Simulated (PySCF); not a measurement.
Gas-phase reaction: (CH3)2Si + 5 (CH3)2SiH2 ⇌ 4 (CH3)3SiH + 2 SiH3

Method: PySCF energies plus ideal-gas RRHO corrections (1 bar). † marks an energy on the PBE0/def2-TZVP geometry and frequencies; other levels use their own. MP2 freezes the core. 6-31G* has spherical d functions here. Open shells (unrestricted): SiH3 (multiplicity 2); the rest are closed-shell singlets. No R ln 2 is added for the mirror-image form of (CH3)2Si. (CH3)2Si: computed as isolated molecules; such fragments, hydroxides, amides, oligomers or adducts are transient or little studied in the gas. MP2 isn't extrapolated to the basis-set limit; its ΔH°(298 K) is 59.7 kJ in def2-SVP and 68.1 kJ in def2-TZVPP. The harmonic model lacks anharmonicity and excited electronic states, which grow with temperature; levels with a mode under 35 cm⁻¹ are left out. Internal rotation in (CH3)2Si, (CH3)2SiH2, (CH3)3SiH is treated as a harmonic vibration of one conformer, which makes the entropy rough.

ΔH° and ΔS° at 298 K: BLYP/def2-TZVP† 95 kJ, -24 J/K; HF/6-31G* 26 kJ, -32 J/K; M06-2X/def2-TZVP† 78 kJ, -24 J/K; MP2/def2-SVP† 60 kJ, -24 J/K.

Task: With the heat capacities included, give log10 K (1 bar) at 500, 1200, 1400, 2000, 2500 K from BLYP/def2-TZVP†, HF/6-31G*, M06-2X/def2-TZVP†, MP2/def2-SVP†.

Result: 
```json
[
 {"T (K)": "500", "BLYP/def2-TZVP†": "-11.1", "HF/6-31G*": "-4.3", "M06-2X/def2-TZVP†": "-9.3", "MP2/def2-SVP†": "-7.4"},
 {"T (K)": "1200", "BLYP/def2-TZVP†": "-5.1", "HF/6-31G*": "-2.5", "M06-2X/def2-TZVP†": "-4.4", "MP2/def2-SVP†": "-3.6"},
 {"T (K)": "1400", "BLYP/def2-TZVP†": "-4.5", "HF/6-31G*": "-2.3", "M06-2X/def2-TZVP†": "-3.8", "MP2/def2-SVP†": "-3.2"},
 {"T (K)": "2000", "BLYP/def2-TZVP†": "-3.4", "HF/6-31G*": "-2.0", "M06-2X/def2-TZVP†": "-2.9", "MP2/def2-SVP†": "-2.5"},
 {"T (K)": "2500", "BLYP/def2-TZVP†": "-2.8", "HF/6-31G*": "-1.8", "M06-2X/def2-TZVP†": "-2.5", "MP2/def2-SVP†": "-2.1"}
]
```
